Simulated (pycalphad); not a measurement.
CALPHAD calculation (pycalphad, COST 507 light-alloy database (1999)), 1 atm. The data set is of 1999 and partly superseded. Phase fractions are per mole of atoms.

Problem. Give the equilibrium state of Sn-11.59Zn (at.%) at 137 °C.

Solution. 
```
T = 410.00 K, P = 101325 Pa, N = 1 mol of atoms
G = -21055 J/mol, H = 3136 J/mol, S = 59.00 J/(mol K)  (SER reference)
chemical potentials (J/mol): Sn -21515, Zn -17551
phase             fraction      x(Sn)      x(Zn)
BCT_A5              0.8877     0.9959     0.0041
HCP_ZN              0.1123   0.000113     0.9999
```

HCP_ZN is hcp (Zn); BCT_A5 is bct (Sn).
